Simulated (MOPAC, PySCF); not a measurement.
[Zr(OH)4], neutral singlet in the gas phase. 

Cartesian coordinates (Å):
```xyz
9

Zr     0.2743    -0.0410    -0.0298
O     -1.1514    -0.9972    -0.9189
H     -1.8557    -1.4736    -1.3578
O      1.8260     0.0184    -1.1814
H      2.5930     0.0461    -1.7528
O      0.7280    -0.9462     1.6170
H      0.9477    -1.3928     2.4342
O     -0.3054     1.7608     0.3639
H     -0.5891     2.6538     0.5577
```
Charge 0, multiplicity 1.

All levels are single points at this geometry (r2SCAN-D4/def2-SVP); Pople sets use spherical d functions. Orbital energies aren't observables, and empty levels follow the basis.

PM6 in MOPAC gives dipole (D) = 0.00.

### Question
Estimate the dipole (D) from each of these levels: B3LYP-D3(BJ)/def2-TZVP in PySCF; PBE-D3(BJ)/def2-TZVP in PySCF; TPSSh-D3(BJ)/def2-TZVP in PySCF; B3LYP/6-311+G** (LANL2DZ on Zr) in PySCF; B3LYP/6-31G* (LANL2DZ on Zr) in PySCF; B3LYP/LANL2DZ in PySCF; BP86/6-31G* (LANL2DZ on Zr) in PySCF; M06-2X/6-31G* (LANL2DZ on Zr) in PySCF; PBE/6-31G* (LANL2DZ on Zr) in PySCF; SVWN5/6-31G* (LANL2DZ on Zr) in PySCF; HF/6-31G* (LANL2DZ on Zr) in PySCF; PM7 in MOPAC.

### Answer

| level | dipole (D) |
|---|---|
| B3LYP-D3(BJ)/def2-TZVP in PySCF | 0.00 |
| PBE-D3(BJ)/def2-TZVP in PySCF | 0.00 |
| TPSSh-D3(BJ)/def2-TZVP in PySCF | 0.00 |
| B3LYP/6-311+G** (LANL2DZ on Zr) in PySCF | 0.01 |
| B3LYP/6-31G* (LANL2DZ on Zr) in PySCF | 0.01 |
| B3LYP/LANL2DZ in PySCF | 0.01 |
| BP86/6-31G* (LANL2DZ on Zr) in PySCF | 0.00 |
| M06-2X/6-31G* (LANL2DZ on Zr) in PySCF | 0.00 |
| PBE/6-31G* (LANL2DZ on Zr) in PySCF | 0.00 |
| SVWN5/6-31G* (LANL2DZ on Zr) in PySCF | 0.01 |
| HF/6-31G* (LANL2DZ on Zr) in PySCF | 0.01 |
| PM7 in MOPAC | 0.01 |
